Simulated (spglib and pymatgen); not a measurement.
Space group Cmcm (No. 63); a = 4.003 Å, b = 10.141 Å, c = 6.941 Å, α = β = γ = 90.00°

```tsv
atom	site	symmetry	x	y	z
Y	4c	m2m	0.0000	0.0579	0.7500
Al	8f	m..	0.0000	0.6650	0.0565
Co	4c	m2m	0.0000	0.2152	0.2500
```

Generate every atomic position in the conventional cell.

16 atoms, in fractional coordinates:

```
atom       x       y       z
----  ------  ------  ------
Y     0.0000  0.0579  0.7500
Y     0.0000  0.9421  0.2500
Y     0.5000  0.4421  0.2500
Y     0.5000  0.5579  0.7500
Al    0.0000  0.3350  0.5565
Al    0.0000  0.3350  0.9435
Al    0.0000  0.6650  0.0565
Al    0.0000  0.6650  0.4435
Al    0.5000  0.1650  0.0565
Al    0.5000  0.1650  0.4435
Al    0.5000  0.8350  0.5565
Al    0.5000  0.8350  0.9435
Co    0.0000  0.2152  0.2500
Co    0.0000  0.7848  0.7500
Co    0.5000  0.2848  0.7500
Co    0.5000  0.7152  0.2500
```

The structure is the DFT-relaxed one (GGA, GGA+U or r2SCAN) of Materials Project entry mp-16493. (spglib and pymatgen; tolerance 0.01 Å.)
